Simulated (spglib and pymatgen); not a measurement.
Simulated powder pattern, Cu Kα, λ = 1.54184 Å (kinematic, ideal powder, no thermal factors, no anomalous dispersion; the 14 strongest lines at most, above 1 %, up to 2θ = 90°):

```json
[
 {"2θ (°)": "29.06", "I/Imax (%)": "2.4"},
 {"2θ (°)": "40.25", "I/Imax (%)": "25"},
 {"2θ (°)": "42.83", "I/Imax (%)": "27"},
 {"2θ (°)": "45.84", "I/Imax (%)": "100"},
 {"2θ (°)": "60.22", "I/Imax (%)": "14"},
 {"2θ (°)": "73.15", "I/Imax (%)": "15"},
 {"2θ (°)": "80.60", "I/Imax (%)": "17"},
 {"2θ (°)": "86.96", "I/Imax (%)": "2.3"},
 {"2θ (°)": "88.67", "I/Imax (%)": "17"}
]
```

Problem. To which candidate does the pattern belong?
A. FeGe2, I4/mcm (No. 140), a = b = 5.9191 Å, c = 4.9028 Å, α = β = γ = 90.00°
B. YGe, Cmcm (No. 63), a = 4.2826 Å, b = 10.7244 Å, c = 3.9546 Å, α = β = γ = 90.00°
C. Fe13Ge3, Pm-3m (No. 221), a = b = c = 5.7652 Å, α = β = γ = 90.00°
D. Fe3Ge, P6₃/mmc (No. 194), a = b = 5.1749 Å, c = 4.2225 Å, α = β = 90.00°, γ = 120.00°

Solution. D, Fe3Ge, P6₃/mmc (No. 194), a = b = 5.1749 Å, c = 4.2225 Å, α = β = 90.00°, γ = 120.00°

Other candidates: Fe13Ge3, DFT-relaxed, Materials Project mp-601833; FeGe2, DFT-relaxed, Materials Project mp-21117; YGe, DFT-relaxed, Materials Project mp-9971.

Coordinates from mp-21078 of the Materials Project (computed, not measured). (spglib and pymatgen; tolerance 0.01 Å.)
